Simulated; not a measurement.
# How many bands does the GW gap of MoSO (2H monolayer (Janus)) need?, part 2 of 2

How do accuracy and time trade against each other in G0W0 on MoSO (2H monolayer (Janus))?

G0W0 on PBE, plane waves, PAW; PAW set soft_1. Known limits of the many-body steps: not at the basis limit; coarse mesh for a sheet; no spin-orbit coupling.

So far. Step 5 (799 empty bands, screening to 135 eV): Against the run with 6×6×1 mesh, 435 empty bands, screening to 90 eV, PAW set soft_1 files, the gap moves by +0.020 eV.

## 6. Changing the k mesh: 3×3×1 mesh, 202 empty bands, screening to 54 eV, PAW set soft_1 files

Only the mesh changes. It samples the long-range screening, which converges on its own terms. Bands and cutoff differ from the step before, so it is read against an earlier run that matches them.

Input file input.yaml:

```yaml
crystal:
  lattice:
    - [3.0000149636, 0.0, 0.0]
    - [-1.5000074818, 2.5980891702, 0.0]
    - [0.0, 0.0, 28.8]
  atoms:
    - { symbol: Mo, position: [0.3333333333, 0.6666666667, 0.5083329186] }
    - { symbol: O, position: [0.6666666667, 0.3333333333, 0.5482210235] }
    - { symbol: S, position: [0.6666666667, 0.3333333333, 0.4517789765] }
  periodic: [true, true, false]
kpoints:
  mp_grid: { grid: [3, 3, 1] }
hamiltonian:
  xc: pbe
  pseudopotentials: { kind: paw, paw: { folder: soft_1 } }
scf:
  occupations: { method: fixed }
gw:
  n_empty_bands: 202
  ecut_chi: 54.0
  qp_bands: [v2, c2]
  qp_kpoints: band_edges
  screening: { model: contour_deformation }
```

The run is started by

```bash
dft run input.yaml --threads 4 --pin off --max-ram 17510MiB --backend cpu --events-out ev --progress --plain --runs-dir out
```

Numbers of over 12 decimals in the logs are rounded to 6 here.

The program printed:

```text
[...]
Crystal: 3 atoms, lattice volume = 224.476 Å³
Basis set: ecut = 420 eV, 4249 PW (Γ)
Bands: 17, of which v1, the nominal top of the filled ones, is band 13 counted from 1 (12 counted from 0)
Symmetry: 6 space group operations
[...]
k-points: 3 of 9 (time reversal used)
[...]
1    14     -4.0671   -14.6377    -4.0986   -19.5718  0.7031    -3.1970    -3.2316  root
     1    15     -3.8387   -16.1266    -4.3273   -21.4439  0.6981    -2.7992    -2.8487  root
     2    12     -8.8547   -22.7722     3.9676   -18.8350  0.6679    -8.8243    -8.8242  root
     2    13     -6.8066   -20.6272     1.4455   -19.4363  0.7068    -6.5539    -6.5521  root
     2    14     -4.7046   -16.0160    -4.1583   -21.1025  0.6974    -3.7284    -3.7764  root
     2    15     -3.0485   -14.1008    -4.4501   -19.4343  0.6951    -2.1319    -2.1651  root
[key lines of the parts left out:]
SCF converged after 12 iterations
Free energy (F): -6426.997720 eV
Fermi energy:    -5.803767 eV
```

It took 9.9 s on 4 threads of Arm Neoverse V2, shared host; peak memory 1.1 GiB; 33 s of CPU time.

Numbers from this step:

| Quantity | Value |
| --- | --- |
| bands summed | 215 |
| plane waves in the screening matrix | 197 |
| G0W0 gap on the mesh | 1.780 eV |
| k of the valence top | 0, 0, 0 |
| k of the conduction bottom | 0.3333, 0.3333, 0 |
| starting gap on the mesh | 1.099 eV |
| least direct G0W0 gap on the computed points | 2.776 eV |

Against the run with 6×6×1 mesh, 202 empty bands, screening to 54 eV, PAW set soft_1 files, the gap moves by −0.13 eV.

## 7. Changing the k mesh: 9×9×1 mesh, 202 empty bands, screening to 54 eV, PAW set soft_1 files

Changes to input.yaml since step 6:

```diff
@@ -11,3 +11,3 @@
 kpoints:
-  mp_grid: { grid: [3, 3, 1] }
+  mp_grid: { grid: [9, 9, 1] }
 hamiltonian:
```

The program printed:

```text
[...]
Crystal: 3 atoms, lattice volume = 224.476 Å³
Basis set: ecut = 420 eV, 4249 PW (Γ)
Bands: 17, of which v1, the nominal top of the filled ones, is band 13 counted from 1 (12 counted from 0)
Symmetry: 6 space group operations
[...]
k-points: 12 of 81 (time reversal used)
[...]
1    15     -3.7084   -16.6094    -3.6997   -21.3831  0.7099    -2.5908    -2.6344  root
[...]
11    12     -8.8161   -22.7661     3.8771   -18.8013  0.6778    -8.9040    -8.9037  root
    11    13     -6.8374   -20.1950     0.9385   -19.4652  0.7233    -6.6296    -6.6287  root
    11    14     -4.7098   -16.5980    -3.4976   -21.1177  0.7199    -3.6543    -3.6878  root
    11    15     -3.0239   -14.0593    -4.3551   -19.4438  0.7101    -1.9520    -1.9945  root
[key lines of the parts left out:]
SCF converged after 12 iterations
Free energy (F): -6426.992772 eV
Fermi energy:    -5.797384 eV
```

Elapsed: 100 s, on 4 threads; peak memory 1.4 GiB.

This step gave:

* bands summed: 215
* plane waves in the screening matrix: 197
* G0W0 gap on the mesh: 1.916 eV
* k of the valence top: 0, 0, 0
* k of the conduction bottom: 0.3333, 0.3333, 0
* starting gap on the mesh: 1.088 eV
* least direct G0W0 gap on the computed points: 2.941 eV

Against the run with 3×3×1 mesh, 202 empty bands, screening to 54 eV, PAW set soft_1 files, the gap moves by +0.14 eV.

## 8. Side by side

Times are wall times on 4 threads of Arm Neoverse V2, shared host, good to a factor of about two.

| mesh | files | frequency | bands summed | cutoff (eV) | start (eV) | G0W0 (eV) | time | host memory (GiB) |
| --- | --- | --- | --- | --- | --- | --- | --- | --- |
| 6×6×1 | PAW set soft_1 | contour deformation | 84 | 27 | 1.088 | 2.120 | 11 s | 0.65 |
| 6×6×1 | PAW set soft_1 | contour deformation | 215 | 54 | 1.088 | 1.913 | 34 s | 1.4 |
| 6×6×1 | PAW set soft_1 | contour deformation | 448 | 90 | 1.088 | 1.880 | 2.7 min | 3.4 |
| 6×6×1 | PAW set soft_1 | contour deformation | 812 | 135 | 1.088 | 1.900 | 10 min | 7.7 |
| 3×3×1 | PAW set soft_1 | contour deformation | 215 | 54 | 1.099 | 1.780 | 9.9 s | 1.1 |
| 9×9×1 | PAW set soft_1 | contour deformation | 215 | 54 | 1.088 | 1.916 | 100 s | 1.4 |

How the two edges are built up, in eV (the quasiparticle level is the starting level plus Σx plus Σc less Vxc):

| run | edge | start | Σx | Σc | Vxc | Z | QP |
| --- | --- | --- | --- | --- | --- | --- | --- |
| 84 bands | valence top | -5.80 | -21.34 | 1.75 | -20.00 | 0.73 | -5.39 |
| 84 bands | conduction bottom | -4.71 | -16.54 | -3.14 | -21.12 | 0.73 | -3.27 |
| 215 bands | valence top | -5.80 | -21.34 | 1.53 | -20.00 | 0.71 | -5.60 |
| 215 bands | conduction bottom | -4.71 | -16.54 | -3.56 | -21.12 | 0.72 | -3.69 |
| 448 bands | valence top | -5.80 | -21.34 | 1.33 | -20.00 | 0.71 | -5.80 |
| 448 bands | conduction bottom | -4.71 | -16.54 | -3.79 | -21.12 | 0.71 | -3.92 |
| 812 bands | valence top | -5.80 | -21.34 | 1.17 | -20.00 | 0.71 | -5.97 |
| 812 bands | conduction bottom | -4.71 | -16.54 | -3.94 | -21.12 | 0.71 | -4.07 |

## 9. What came out

```json
{
 "84 bands, 27 eV": "2.120 eV",
 "215 bands, 54 eV": "1.913 eV",
 "448 bands, 90 eV": "1.880 eV",
 "812 bands, 135 eV": "1.900 eV",
 "mesh and start": "6×6×1, PBE"
}
```

In words: From 84 to 812 bands the gap moves by −0.22 eV while the time grows 57-fold. Σc changes by −0.58 eV at the valence top and −0.80 eV at the conduction bottom, so the levels themselves move more than the gap between them. The gap turns back along the series, so no limit is drawn from it. On the 3×3×1 mesh in place of 6×6×1 the gap differs by −0.13 eV, of which +0.01 eV is already in the start. On the 9×9×1 mesh in place of 6×6×1 the gap differs by +0.003 eV, of which −0.0004 eV is already in the start. The mesh in the plane is coarse for a sheet; gap and any exciton binding can still move on denser ones. The many-body steps are scalar-relativistic: spin-orbit coupling is not in them.

[Paths, hosts, dates, memory and timing lines, banners, echoed tables and standing remarks are left out of the program output.]

[Logs are printed without paths, hosts, clocks, repeated set-up lines and the standing remarks that a program may print on its own settings, such as how far it seeks lower states.]

[Runs of the session that timed out or met a known fault of the program may be left out.]

[Cells called generated may have been cut or substituted from an entry of the Crystallography Open Database or the Materials Project.]

[Hosts, paths, dates, database ids (printed as entryN), source tags and the programs' standing remarks are cut or masked in the printed files.]
